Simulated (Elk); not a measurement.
**Whose spectrum is this?**

Method: Elk, PBE, RPA, without spin-orbit coupling, line width 0.15 eV (Lorentzian); metals get a typed carrier damping. The response is along the first axis of the cell.

| E (eV) | Im ε |
| --- | --- |
| 0.25 | 0.01 |
| 0.50 | 0.03 |
| 0.75 | 0.04 |
| 1.00 | 0.06 |
| 1.25 | 0.08 |
| 1.50 | 0.12 |
| 1.75 | 0.19 |
| 2.00 | 0.46 |
| 2.25 | 0.50 |
| 2.50 | 0.69 |
| 2.75 | 1.59 |
| 3.00 | 1.24 |
| 3.25 | 1.62 |
| 3.50 | 1.94 |
| 3.75 | 2.41 |
| 4.00 | 4.52 |
| 4.25 | 3.69 |
| 4.50 | 5.30 |
| 4.75 | 6.30 |
| 5.00 | 4.87 |
| 5.25 | 4.74 |
| 5.50 | 6.81 |
| 5.75 | 7.93 |
| 6.00 | 9.82 |
| 6.25 | 9.11 |
| 6.50 | 9.47 |
| 6.75 | 6.26 |
| 7.00 | 4.54 |
| 7.25 | 4.28 |
| 7.50 | 5.57 |
| 7.75 | 5.41 |
| 8.00 | 6.34 |

Question: To which candidate does it belong?
A. ZnS (F-43m)
B. BN (F-43m)
C. BeS (F-43m)

Answer: A. ZnS (F-43m): ε∞ = 5.58 along the first axis, strongest peak along the first axis at 5.95 eV. The others: BeS (F-43m), ε∞ = 4.87 along the first axis, strongest peak along the first axis at 6.97 eV; BN (F-43m), ε∞ = 4.45 along the first axis, strongest peak along the first axis at 11.96 eV.

Measured cost of this study's runs, whether or not they are used above (Elk, PBE, LAPW, 2 atoms), on shared hosts:

| run | formula | k-mesh | local-field cutoff | hardware | wall time |
| --- | --- | --- | --- | --- | --- |
| SCF | ZnS | 11×11×11 | – | 4 threads of Intel Xeon Platinum 8488C (Sapphire Rapids) | 15 s |
| – | ZnS | 11×11×11 | 2 1/bohr | 4 threads of Intel Xeon Platinum 8488C (Sapphire Rapids) | 2.3 min |
| SCF | BeS | 12×12×12 | – | 4 threads of Arm Neoverse V2 | 14 s |
| – | BeS | 12×12×12 | 2.2 1/bohr | 4 threads of Arm Neoverse V2 | 58 s |
| SCF | BN | 16×16×16 | – | 4 threads of Intel Xeon 6975P-C (Granite Rapids) | 20 s |
| – | BN | 16×16×16 | 2 1/bohr | 4 threads of Intel Xeon 6975P-C (Granite Rapids) | 72 s |
